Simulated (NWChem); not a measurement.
Isomers of C3H4ClF, each optimised at B3LYP/6-31G* with NWChem, gas phase unless a solvent is named. Pople sets run with spherical d functions. Relative energies count from the lowest isomer at each level and are electronic, without zero-point energy, on those geometries.

A: C/C=C(\F)Cl
B: FC1(Cl)CC1
C: C/C(Cl)=C\F
D: C(=C\Cl)(/F)C

```
quantity                                            A     B     C     D
-----------------------------------------------  ----  ----  ----  ----
relative energy, B3LYP/def2-SVP (kcal/mol)        1.1  11.8   1.9   0.0
relative energy, PBE0/def2-SVP (kcal/mol)         1.0   7.4   1.9   0.0
relative energy, TPSSh/def2-SVP (kcal/mol)        1.1   8.9   1.6   0.0
relative energy, r2SCAN/def2-SVP (kcal/mol)       0.9   8.9   1.8   0.0
highest harmonic frequency (cm⁻¹), B3LYP/6-31G*  3224  3258  3248  3260
```
